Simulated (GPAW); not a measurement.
**Geometry or basis: what sets the conductance of an In chain with two Pd atoms in line**

Aim: the conductance of an In chain with two Pd atoms in line after relaxation, and whether geometry, basis or functional moves it most.

Method: GPAW LCAO, PAW setups; relaxation of the junction within the symmetry of its start, lead ends held, in the first sound run; inputs show where later runs differ, in GPAW 26.7.0.

## (1) The structure

The cell holds 14 atoms: 12 In and 2 Pd. Its edges and angles: a = 9.000 Å, b = 9.000 Å, c = 40.324 Å, α = 90.0°, β = 90.0°, γ = 90.0°. Regions: left lead, 6 atoms (6 In); channel, 2 atoms (2 Pd); right lead, 6 atoms (6 In). Vacuum lies along a and b. The structure is stacked along c, and the current runs across the ab planes.

## (2) Relaxing the atoms

Transmission follows bond lengths closely, so the atoms between the held lead ends are relaxed first, within whatever symmetry the start has.

run.py

```python
import json
from ase import Atoms
from ase.constraints import FixAtoms
from ase.optimize import BFGS
from gpaw import GPAW, FermiDirac

device = Atoms(
    ['In', 'In', 'In', 'In', 'In', 'In', 'Pd', 'Pd', 'In', 'In', 'In', 'In', 'In', 'In'],
    positions=[
        [4.50000, 4.50000, 1.47500],
        [4.50000, 4.50000, 4.42500],
        [4.50000, 4.50000, 7.37500],
        [4.50000, 4.50000, 10.32500],
        [4.50000, 4.50000, 13.27500],
        [4.50000, 4.50000, 16.22500],
        [4.50000, 4.50000, 18.91220],
        [4.50000, 4.50000, 21.41220],
        [4.50000, 4.50000, 24.09940],
        [4.50000, 4.50000, 27.04940],
        [4.50000, 4.50000, 29.99940],
        [4.50000, 4.50000, 32.94940],
        [4.50000, 4.50000, 35.89940],
        [4.50000, 4.50000, 38.84940]],
    cell=[[9.0, 0.0, 0.0], [0.0, 9.0, 0.0], [0.0, 0.0, 40.3244]],
    pbc=True)

device.set_constraint(FixAtoms([0, 1, 2, 3, 4, 9, 10, 11, 12, 13]))
device.calc = GPAW(mode='lcao', basis='dzp', xc='PBE', h=0.18,
                   kpts={'size': (1, 1, 2), 'gamma': True},
                   symmetry={'tolerance': 1e-3, 'extra_ids': [1, 1, 1, 1, 1, 0, 0, 0, 0, 1, 1, 1, 1, 1]},
                   occupations=FermiDirac(0.1), maxiter=250,
                   mixer=dict(beta=0.1, nmaxold=8, weight=100.0),
                   convergence=dict(density=0.0001), txt='relax.txt')
path = []
opt = BFGS(device, maxstep=0.15)
opt.attach(lambda: path.append((device.get_potential_energy(), device.positions.tolist(), device.get_forces().tolist())))
relaxed = bool(opt.run(fmax=0.05, steps=50))
json.dump(dict(relaxed=relaxed, path=path, positions=device.positions.tolist(), moments=device.get_magnetic_moments().tolist(),
               forces=device.get_forces(apply_constraint=False).tolist()), open('result.json', 'w'))
```

Launch:

```
> OMP_NUM_THREADS=1 OPENBLAS_NUM_THREADS=1 python run.py
```

Output:

```text
Step          Energy          fmax
BFGS:    0      -17.858033        1.420668
BFGS:    1      -17.948831        1.064183
BFGS:    2      -18.100916        0.256547
BFGS:    3      -18.103012        0.131868
BFGS:    4      -18.104122        0.174125
BFGS:    5      -18.108117        0.114218
BFGS:    6      -18.111624        0.034972
```

The job ended after 12 min (1 thread of Arm Neoverse N1, shared host; peak memory 1.9 GiB).

Step by step:

| step | energy less that of the first step (eV) | largest force (eV/Å) |
| --- | --- | --- |
| 1 | 0.0000 | 1.4207 |
| 2 | -0.0958 | 1.0642 |
| 3 | -0.2664 | 0.2565 |
| 4 | -0.2670 | 0.1319 |
| 5 | -0.2684 | 0.1741 |
| 6 | -0.2736 | 0.1142 |
| 7 | -0.2792 | 0.0350 |

The atoms that moved most (Å):

| atom | dx | dy | dz | length |
| --- | --- | --- | --- | --- |
| In9 | 0.000 | 0.000 | -0.131 | 0.131 |
| In6 | 0.000 | 0.000 | 0.131 | 0.131 |
| Pd7 | 0.000 | 0.000 | -0.049 | 0.049 |
| Pd8 | 0.000 | 0.000 | 0.049 | 0.049 |

The relaxation lowered the energy of the cell by 0.279 eV (energies extrapolated to zero smearing; the optimiser's log prints free energies). The largest force left on a free atom is 0.035 eV/Å.

## (3) GPAW, dzp

Localised orbitals split the wire into layers that couple to their neighbours alone, which is what the Green's function method needs; double zeta with polarisation is the usual level for numbers.

This step: GPAW LCAO, PAW setups; Landauer transmission from Green's functions with principal layers (ASE), zero bias (GPAW 26.7.0).

run.py

```python
import json
import numpy as np
from ase import Atoms
from ase.transport.calculators import TransportCalculator
from gpaw import GPAW, FermiDirac
from gpaw.lcao.tools import get_lcao_hamiltonian
from scipy.linalg import eigh

# The junction with lead layers at both ends, along the third cell vector
device = Atoms(
    ['In', 'In', 'In', 'In', 'In', 'In', 'Pd', 'Pd', 'In', 'In', 'In', 'In', 'In', 'In'],
    positions=[
        [4.50000, 4.50000, 1.47500],
        [4.50000, 4.50000, 4.42500],
        [4.50000, 4.50000, 7.37500],
        [4.50000, 4.50000, 10.32500],
        [4.50000, 4.50000, 13.27500],
        [4.50000, 4.50000, 16.35632],
        [4.50000, 4.50000, 18.86346],
        [4.50000, 4.50000, 21.46094],
        [4.50000, 4.50000, 23.96808],
        [4.50000, 4.50000, 27.04940],
        [4.50000, 4.50000, 29.99940],
        [4.50000, 4.50000, 32.94940],
        [4.50000, 4.50000, 35.89940],
        [4.50000, 4.50000, 38.84940]],
    cell=[[9.0, 0.0, 0.0], [0.0, 9.0, 0.0], [0.0, 0.0, 40.3244]],
    pbc=True)

# One principal layer of the lead: the first 3 atoms of the device
lead = Atoms(
    ['In', 'In', 'In'],
    positions=[
        [4.50000, 4.50000, 1.47500],
        [4.50000, 4.50000, 4.42500],
        [4.50000, 4.50000, 7.37500]],
    cell=[[9.0, 0.0, 0.0], [0.0, 9.0, 0.0], [0.0, 0.0, 8.85]],
    pbc=True)

settings = dict(mode='lcao', basis='dzp', xc='PBE', h=0.2,
                occupations=FermiDirac(0.1), maxiter=250,
                mixer=dict(beta=0.1, nmaxold=8, weight=100.0),
                convergence=dict(density=0.0001))
energies = np.arange(-2, 2 + 1e-9, 0.025)
eta = 0.0001
n1, n2 = 1, 1
# k and -k transmit alike, so half of the mesh across the current serves
mesh = [(i, j) for i in range(n1) for j in range(n2) if (i, j) <= (-i % n1, -j % n2)]
weights = np.array([1 if (i, j) == (-i % n1, -j % n2) else 2 for i, j in mesh]) / (n1 * n2)


def ground_state(atoms, size, txt):
    atoms.calc = GPAW(kpts={'size': size, 'gamma': True}, symmetry={'tolerance': 1e-3}, txt=txt, **settings)
    atoms.get_potential_energy()
    return atoms.calc.get_fermi_level()


def blocks(atoms, fermi, points, nz, cells):
    """H - E_F S and S between cell 0 and the cells above it, at each point across the current."""
    kz = np.arange(nz) / nz
    calc = atoms.calc.fixed_density(kpts=[(*k, z) for k in points for z in kz], symmetry='off', txt=None)
    H, S = get_lcao_hamiltonian(calc)
    H = (H - fermi * S).reshape(len(H), len(points), nz, *S.shape[1:])
    S = S.reshape(H.shape[1:])
    phases = [np.exp(-2j * np.pi * kz * R) / nz for R in cells]
    return [(np.einsum('skzij,z->ksij', H, p), np.einsum('kzij,z->kij', S, p)) for p in phases]


def pair(a, b):
    return np.block([[a, b], [b.T.conj(), a]])


def count_channels(h, s, cells, nk=240):
    """Half the number of times that the lead's bands cross each energy, unfolded to its shortest repeat."""
    b = len(h) // cells
    bands = []
    for k in (np.arange(nk + 1) + 0.5) / nk:
        hk, sk = h[:b, :b].copy(), s[:b, :b].copy()
        for R in range(1, cells):
            phase, block = np.exp(2j * np.pi * k * R), slice(R * b, (R + 1) * b)
            hk += h[:b, block] * phase + (h[:b, block] * phase).T.conj()
            sk += s[:b, block] * phase + (s[:b, block] * phase).T.conj()
        w, u = eigh(sk)
        x = u[:, w > 1e-5] / w[w > 1e-5]**0.5  # drop near-dependent combinations
        bands.append(np.r_[eigh(x.T.conj() @ hk @ x, eigvals_only=True), [1e9] * (w <= 1e-5).sum()])
    below = np.array(bands)[:, :, None] < energies
    return (below[1:] != below[:-1]).sum((0, 1)) / 2


fermi_lead = ground_state(lead, (1, 1, 13), 'lead.txt')
fermi_device = ground_state(device, (1, 1, 2), 'device.txt')
T, channels, eigen, tail, misfit, shifts = [], [], [], 0.0, 0.0, []
for first in range(0, len(mesh), 566):
    points = [(i / n1, j / n2) for i, j in mesh[first:first + 566]]
    (H0k, S0k), (H1k, S1k), (H2k, _) = blocks(lead, fermi_lead, points, 5, range(3))
    [(Hk, Sk)] = blocks(device, fermi_device, points, 2, [0])
    tail = max(tail, abs(H2k).max())
    for H0, S0, H1, S1, H, S in zip(H0k, S0k, H1k, S1k, Hk, Sk):
        n = len(S0)
        # Shift the lead onto the potential of the device's first layer
        shift = ((H[:, 0, 0] - H0[:, 0, 0]) / S0[0, 0]).real.mean()
        shifts.append(shift)
        misfit = max(misfit, abs(H[:, :n, :n] - H0 - shift * S0).max())
        Tk, Ck, Ek = [], [], []
        for s in range(len(H)):
            t = s % len(H0)  # a lead without moments serves both spins
            h1, s1 = pair(H0[t] + shift * S0, H1[t] + shift * S1), pair(S0, S1)
            leads = dict(h1=h1, s1=s1, energies=energies, eta=eta, eta1=eta, eta2=eta)
            calc = TransportCalculator(h=H[s], s=S, eigenchannels=3, **leads)
            Tk.append(calc.get_transmission())
            Ek.append(np.sort(calc.eigenchannels_ne, axis=0)[::-1])
            Ck.append(count_channels(h1, s1, 6))
        T.append(Tk)
        channels.append(Ck)
        eigen.append(Ek)
T, channels = np.array(T), np.array(channels)
mean, open_channels = np.einsum('kse,k->se', T, weights), np.einsum('kse,k->se', channels, weights)

print(f'basis functions: device {len(S)}, principal layer {n}')
print(f'Fermi level: lead {fermi_lead:.4f} eV, device {fermi_device:.4f} eV; lead shifted by {np.mean(shifts):.4f} eV')
print(f'largest coupling past the next layer {tail:.2e} eV, largest misfit of the first layer {misfit:.3f} eV')
print('  E-E_F (eV)   ' + 'T (one spin)  channels')
for e, t, c in zip(energies, mean.T, open_channels.T):
    print(f'{e:10.3f}  ', *[f'{x:11.4e}' for x in t], *[f'{x:9.4f}' for x in c])

kT = 8.617333e-5 * 300
fine = np.linspace(energies[0], energies[-1], 4001)
both = np.exp(np.interp(fine, energies, np.log(np.maximum(mean.sum(0) * 2 / len(mean), 1e-30))))
fermi = lambda mu: 1 / (1 + np.exp(np.clip((fine - mu) / kT, -200, 200)))
slope = fermi(0) * (1 - fermi(0)) / kT
G = np.trapezoid(both * slope, fine) / 2
seebeck = -np.trapezoid(both * slope * fine, fine) / (2 * G * 300) * 1e6
print(f'conductance at 300 K: {G:.5g} G0 a cell; thermopower {seebeck:.4g} uV/K')
bias = [0.1, 0.2, 0.5, 1.0, 1.5, 2.0]
current = [38.74 * np.trapezoid(both * (fermi(V / 2) - fermi(-V / 2)), fine) for V in bias]
for V, I in zip(bias, current):
    print(f'current from the zero-bias T(E) at {V} V: {I:.5g} uA')
zero = abs(energies).argmin()
json.dump(dict(energies=energies.tolist(), T=mean.tolist(), channels=open_channels.tolist(), G=G, seebeck=seebeck,
               bias=bias, current=current, tail=tail, misfit=misfit, shift=np.mean(shifts), n_device=len(S), n_lead=n,
               fermi=[fermi_lead, fermi_device], energy=device.get_potential_energy(),
               moments=device.get_magnetic_moments().tolist(), mesh=mesh, weights=weights.tolist(),
               T_k=T[:, :, zero].tolist(), eigen=np.array(eigen[0]).tolist()), open('result.json', 'w'))
```

Output:

```text
basis functions: device 330, principal layer 69
Fermi level: lead -2.2014 eV, device -2.3090 eV; lead shifted by -0.0068 eV
largest coupling past the next layer 1.88e-06 eV, largest misfit of the first layer 0.020 eV
  E-E_F (eV)   T (one spin)  [channel counts left out]
    -2.000    9.3011e-01
    -1.975    2.4638e-01
    -1.950    1.3102e-06
    -1.925    1.9628e-07
    -1.900    6.3089e-08
    -1.875    2.8344e-08
    -1.850    1.5494e-08
    -1.825    9.6738e-09
    -1.800    6.6656e-09
    -1.775    4.9651e-09
    -1.750    3.9455e-09
    -1.725    3.3151e-09
    -1.700    2.9274e-09
    -1.675    2.7057e-09
    -1.650    2.6108e-09
    -1.625    2.6262e-09
[...]
1.825    1.4953e+00
     1.850    1.3133e+00
     1.875    1.4693e+00
     1.900    1.4512e+00
     1.925    1.4332e+00
     1.950    1.4148e+00
     1.975    1.3961e+00
     2.000    1.3770e+00
conductance at 300 K: 1.0457 G0 a cell; thermopower -3.598 uV/K
current from the zero-bias T(E) at 0.1 V: 8.0896 uA
current from the zero-bias T(E) at 0.2 V: 16.111 uA
current from the zero-bias T(E) at 0.5 V: 39.643 uA
current from the zero-bias T(E) at 1.0 V: 79.39 uA
current from the zero-bias T(E) at 1.5 V: 120.45 uA
current from the zero-bias T(E) at 2.0 V: 162.98 uA
```

The job ended after 2.5 min (1 thread; peak memory 1.4 GiB).

Numbers from this step:

```
conductance                                    : 1.046 G₀
largest coupling past the next principal layer : 1.88e-6 eV
largest misfit of the first principal layer    : 0.01984 eV
shift that aligns the lead                     : -0.006781 eV
basis functions of the junction                : 330
basis functions of a principal layer           : 69
transmission at the Fermi level (one spin)     : 1.051
```

One spin. Transmission, zone mean against energy, zero at the Fermi level:

energy (eV), transmission, zone mean and a bar:
```
   -2.000       0.93 ##################
   -1.800       0.00 
   -1.600       0.00 
   -1.400       0.00 
   -1.200       0.98 ###################
   -1.000       0.99 ###################
   -0.800       0.98 ###################
   -0.600       0.99 ###################
   -0.400       0.96 ##################
   -0.200       0.91 ##################
    0.000       1.05 ####################
    0.200       1.09 #####################
    0.400       1.10 #####################
    0.600       1.12 ######################
    0.800       1.18 #######################
    1.000       1.28 ########################
    1.200       1.39 ###########################
    1.400       1.51 #############################
    1.600       1.56 ##############################
    1.800       1.51 #############################
    1.875       1.47 ############################
    2.000       1.38 ##########################
```

Not self-consistent under bias; the bias window is split evenly. The current through one cell, from the zero-bias transmission by bias:

| bias (V) | current through one cell, from the zero-bias transmission (μA) |
| --- | --- |
| 0.100 | 8.09 |
| 0.200 | 16.1 |
| 0.500 | 39.6 |
| 1.000 | 79.4 |
| 1.500 | 120 |
| 2.000 | 163 |

Transmission of the three most open eigenchannels against energy, zero at the Fermi level:

| energy (eV) | channel 1 | channel 2 = channel 3 |
| --- | --- | --- |
| -2.000 | 0.930 | 0 |
| -1.900 | 6.3e-8 | 0 |
| -1.800 | 6.7e-9 | 0 |
| -1.700 | 2.9e-9 | 0 |
| -1.600 | 2.8e-9 | 0 |
| -1.500 | 5.2e-9 | 0 |
| -1.400 | 2.7e-8 | 0 |
| -1.300 | 7.5e-6 | 0 |
| -1.200 | 0.976 | 0 |
| -1.100 | 0.999 | 0 |
| -1.000 | 0.990 | 0 |
| -0.900 | 0.980 | 0 |
| -0.800 | 0.975 | 0 |
| -0.700 | 0.981 | 0 |
| -0.600 | 0.995 | 0 |
| -0.500 | 0.994 | 0 |
| -0.400 | 0.960 | 0 |
| -0.300 | 0.921 | 0 |
| -0.200 | 0.913 | 3.4e-10 |
| -0.100 | 0.932 | 0.0225 |
| 0.000 | 0.958 | 0.0462 |
| 0.100 | 0.979 | 0.0514 |
| 0.200 | 0.993 | 0.0500 |
| 0.300 | 0.998 | 0.0487 |
| 0.400 | 0.999 | 0.0513 |
| 0.500 | 0.995 | 0.0568 |
| 0.600 | 0.988 | 0.0672 |
| 0.700 | 0.980 | 0.0831 |
| 0.800 | 0.970 | 0.105 |
| 0.900 | 0.960 | 0.132 |
| 1.000 | 0.948 | 0.164 |
| 1.100 | 0.936 | 0.199 |
| 1.200 | 0.924 | 0.235 |
| 1.300 | 0.911 | 0.271 |
| 1.400 | 0.898 | 0.305 |
| 1.500 | 0.885 | 0.331 |
| 1.600 | 0.871 | 0.346 |
| 1.700 | 0.856 | 0.347 |
| 1.800 | 0.841 | 0.334 |
| 1.900 | 0.826 | 0.313 |
| 2.000 | 0.810 | 0.283 |

Couplings past the next layer reach 1.9e-6 eV, small enough to drop; the matrix elements of the cell's first layer differ from the bulk lead's by up to 0.020 eV. That layer keeps its own values in the calculation, and only beyond it is the lead taken as perfect. The Fermi levels of lead and junction count from different zeros of potential, one for each periodic cell; with both set to zero, the small remaining shift is what aligns them. By hand: G = 1.046 × 77.48 μS = 81.0 μS, a resistance of 12.3 kΩ; at 0.1 V a linear junction would pass 8.10 μA, and the integral over the bias window gives 8.09 μA.

## (4) Single-zeta polarised basis

The second zeta is dropped, the polarisation orbitals stay.

Changes to run.py since step 3:

```diff
@@ -39,3 +39,3 @@
 
-settings = dict(mode='lcao', basis='dzp', xc='PBE', h=0.2,
+settings = dict(mode='lcao', basis='szp(dzp)', xc='PBE', h=0.2,
                 occupations=FermiDirac(0.1), maxiter=250,
```

Output:

```text
basis functions: device 198, principal layer 42
Fermi level: lead -2.3506 eV, device -2.4420 eV; lead shifted by -0.0068 eV
largest coupling past the next layer 1.86e-06 eV, largest misfit of the first layer 0.020 eV
  E-E_F (eV)   T (one spin)  channels
    -2.000    3.2993e-08    0.0000
    -1.975    1.5797e-08    0.0000
    -1.950    8.8387e-09    0.0000
    -1.925    5.5259e-09    0.0000
    -1.900    3.7602e-09    0.0000
    -1.875    2.7386e-09    0.0000
    -1.850    2.1108e-09    0.0000
    -1.825    1.7082e-09    0.0000
    -1.800    1.4433e-09    0.0000
    -1.775    1.2679e-09    0.0000
    -1.750    1.1546e-09    0.0000
    -1.725    1.0877e-09    0.0000
    -1.700    1.0585e-09    0.0000
    -1.675    1.0633e-09    0.0000
    -1.650    1.1021e-09    0.0000
    -1.625    1.1793e-09    0.0000
[...]
1.825    1.3623e+00    3.0000
     1.850    1.3652e+00    3.0000
     1.875    1.3341e+00    3.0000
     1.900    1.3164e+00    3.0000
     1.925    1.2988e+00    3.0000
     1.950    1.2811e+00    3.0000
     1.975    1.2634e+00    3.0000
     2.000    1.2455e+00    3.0000
conductance at 300 K: 0.92773 G0 a cell; thermopower -7.002 uV/K
current from the zero-bias T(E) at 0.1 V: 7.1755 uA
current from the zero-bias T(E) at 0.2 V: 14.282 uA
current from the zero-bias T(E) at 0.5 V: 35.034 uA
current from the zero-bias T(E) at 1.0 V: 69.904 uA
current from the zero-bias T(E) at 1.5 V: 108.56 uA
current from the zero-bias T(E) at 2.0 V: 150.44 uA
```

Elapsed: 2.4 min, on 1 thread; peak memory 1.3 GiB.

This step gave:

| Property | Result |
| --- | --- |
| conductance | 0.9277 G₀ |
| largest coupling past the next principal layer | 1.86e-6 eV |
| largest misfit of the first principal layer | 0.02011 eV |
| shift that aligns the lead | -0.006827 eV |
| basis functions of the junction | 198 |
| basis functions of a principal layer | 42 |
| transmission at the Fermi level (one spin) | 0.9326 |
| open channels of the lead at the Fermi level (one spin) | 3 |

One spin. The transmission, zone mean by energy, zero at the Fermi level:

```
energy (eV)  transmission, zone mean
     -2.000                   3.3e-8
     -1.800                   1.4e-9
     -1.600                   1.3e-9
     -1.400                   1.4e-8
     -1.200                    0.611
     -1.000                    0.939
     -0.900                    0.953
     -0.800                    0.945
     -0.600                    0.849
     -0.400                    0.707
     -0.200                    0.725
      0.000                    0.933
      0.200                     1.04
      0.400                     1.09
      0.600                     1.13
      0.800                     1.19
      1.000                     1.27
      1.200                     1.36
      1.400                     1.44
      1.550                     1.46
      1.600                     1.45
      1.800                     1.38
      2.000                     1.25
```

Crossings of the lead's bands, unfolded to its shortest repeat. Table of open channels, zone mean by energy, zero at the Fermi level:

| energy (eV) | open channels, zone mean |
| --- | --- |
| -1.400 | 0 |
| -1.200 | 1 |
| -1.000 | 1 |
| -0.800 | 1 |
| -0.600 | 1 |
| -0.400 | 1 |
| -0.200 | 1 |
| 0.000 | 3 |
| 0.200 | 3 |
| 0.400 | 3 |
| 0.600 | 3 |
| 0.800 | 3 |
| 1.000 | 3 |
| 1.200 | 3 |
| 1.400 | 3 |
| 1.600 | 3 |
| 1.800 | 3 |
| 2.000 | 3 |

Not self-consistent under bias; the bias window is split evenly. Current through one cell, from the zero-bias transmission against bias:

```
bias (V)  current through one cell, from the zero-bias transmission (μA)
   0.100                                                            7.18
   0.200                                                            14.3
   0.500                                                            35.0
   1.000                                                            69.9
   1.500                                                             109
   2.000                                                             150
```

The transmission of the three most open eigenchannels by energy, zero at the Fermi level:

| energy (eV) | channel 1 | channel 2 = channel 3 |
| --- | --- | --- |
| -1.400 | 1.4e-8 | 0 |
| -1.200 | 0.611 | 0 |
| -1.000 | 0.939 | 0 |
| -0.800 | 0.945 | 0 |
| -0.600 | 0.849 | 0 |
| -0.400 | 0.707 | 0 |
| -0.200 | 0.725 | 1.2e-10 |
| 0.000 | 0.850 | 0.0414 |
| 0.200 | 0.949 | 0.0470 |
| 0.400 | 0.992 | 0.0491 |
| 0.600 | 0.998 | 0.0650 |
| 0.800 | 0.986 | 0.100 |
| 1.000 | 0.964 | 0.153 |
| 1.200 | 0.939 | 0.211 |
| 1.400 | 0.911 | 0.264 |
| 1.600 | 0.882 | 0.287 |
| 1.800 | 0.851 | 0.264 |
| 2.000 | 0.818 | 0.214 |

The conductance, 0.928 G₀, lies 11 % below that of the dzp run.

(Continued in part 2 of 3.)

[Logs are printed without paths, hosts, clocks, repeated set-up lines and the standing remarks that a program may print on its own settings, such as how far it seeks lower states.]

[Hosts, paths, dates, database ids (printed as entryN), source tags and the programs' standing remarks are cut or masked in the printed files.]
